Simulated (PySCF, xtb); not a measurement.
C2H9NOSi2, SMILES [Si@H]1([SiH2]CCO1)N. One conformer was computed; it need not be the lowest.

Harmonic wavenumbers (cm⁻¹) from GFN2-xTB in xtb 6.7.1 at its own minimum, in rising order: 84, 115, 149, 191, 238, 314, 398, 460, 489, 507, 548, 587, 644, 679, 698, 732, 784, 789, 832, 913, 958, 993, 1086, 1164, 1196, 1277, 1337, 1475, 1501, 1529, 2197, 2209, 2218, 2881, 2929, 2973, 3003, 3474, 3508.

Problem. What does PySCF with PBE-D3(BJ)/def2-SVP give at its own minimum? (Estimate from the structure and the level; the computed values follow.)

Solution. 65, 140, 188, 251, 283, 320, 383, 414, 431, 506, 570, 635, 652, 670, 707, 766, 822, 857, 892, 910, 915, 951, 1063, 1134, 1158, 1244, 1331, 1364, 1448, 1492, 2146, 2161, 2164, 2913, 2978, 2992, 3051, 3487, 3585. Paired by order, the mean absolute difference is 36 cm⁻¹ and the zero-point energies are 68.7 and 68.7 kcal/mol.
